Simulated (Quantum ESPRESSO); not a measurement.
```yaml
crystal:
  lattice:
    - [0.00000, 5.22058, 5.22058]
    - [5.22058, 0.00000, 5.22058]
    - [5.22058, 5.22058, 0.00000]
  atoms:
    - { symbol: K, position: [0.75000, 0.75000, 0.75000] }
    - { symbol: K, position: [0.25000, 0.25000, 0.25000] }
    - { symbol: Li, position: [0.50000, 0.50000, 0.50000] }
    - { symbol: Sb, position: [0.00000, 0.00000, 0.00000] }
    - { symbol: Cl, position: [0.74611, 0.25389, 0.25389] }
    - { symbol: Cl, position: [0.25389, 0.74611, 0.74611] }
    - { symbol: Cl, position: [0.25389, 0.74611, 0.25389] }
    - { symbol: Cl, position: [0.74611, 0.25389, 0.74611] }
    - { symbol: Cl, position: [0.25389, 0.25389, 0.74611] }
    - { symbol: Cl, position: [0.74611, 0.74611, 0.25389] }
```
Geometry: a computed entry of the Materials Project; it was not checked against measured cells. It is K2LiSbCl6 in Fm-3m; whether this form has been observed was not checked. Stability against distortions was not tested.

A lattice sum over point charges, one formal value an element (K +1, Li +1, Sb +3, Cl -1), with no Sternheimer factor, costs far less than a self-consistent run. Taken along the main axis of each site's self-consistent tensor, it gives:

```
site                          V along that axis, point charges (a.u.)
----------------------------  ---------------------------------------
Cl (atoms 5, 6, 7, 8, 9, 10)                                    0.043
```

Problem. How do the values of a PBE PAW density (pw.x of a modified build of Quantum ESPRESSO, JTH datasets) with the all-electron reconstruction of Petrilli and co-workers compare?

Solution. 
```
site  Vzz, PAW (a.u.)  PAW over point charges
----  ---------------  ----------------------
Cl              1.111                      26
```
  Cores are frozen. Against all-electron runs on small test molecules, this scheme's |Vzz| missed by −3 to −9 % on Cl.
